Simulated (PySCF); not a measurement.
Gas-phase reaction: GeCl4 + 2 Ge2H6 → 2 GeH2Cl2 + Ge3H8

Computed with PySCF and rigid-rotor harmonic-oscillator thermochemistry at 1 bar. † marks an energy on the PBE0/def2-TZVP geometry and frequencies; other levels use their own. MP2 freezes the core. 6-31G* has spherical d functions here. All species are closed-shell singlets. B3LYP is the form with VWN-RPA correlation. Ge: all electrons, no relativistic terms. MP2 isn't extrapolated to the basis-set limit; its ΔH°(298 K) is -3.1 kJ in def2-SVP and -10.5 kJ in def2-TZVPP. The harmonic model lacks anharmonicity and excited electronic states, which grow with temperature; levels with a mode under 35 cm⁻¹ are left out. Internal rotation in Ge2H6, Ge3H8 is treated as a harmonic vibration of one conformer, which makes the entropy rough.

ΔH° and ΔS° at 298 K: B3LYP/6-31G* -18 kJ, 40 J/K; MP2/def2-SVP† -3 kJ, 40 J/K; PBE0/def2-QZVP† -15 kJ, 40 J/K; PBE0/def2-TZVP -14 kJ, 40 J/K.

### Question
With the heat capacities included, give log10 K (1 bar) at 500, 800, 1400, 1600, 1800 K from B3LYP/6-31G*, MP2/def2-SVP†, PBE0/def2-QZVP†, PBE0/def2-TZVP.

### Answer
```csv
T (K),B3LYP/6-31G*,MP2/def2-SVP†,PBE0/def2-QZVP†,PBE0/def2-TZVP
500,3.9,2.4,3.6,3.5
800,3.2,2.2,3.0,2.9
1400,2.7,2.1,2.5,2.5
1600,2.6,2.1,2.5,2.4
1800,2.5,2.0,2.4,2.4
```
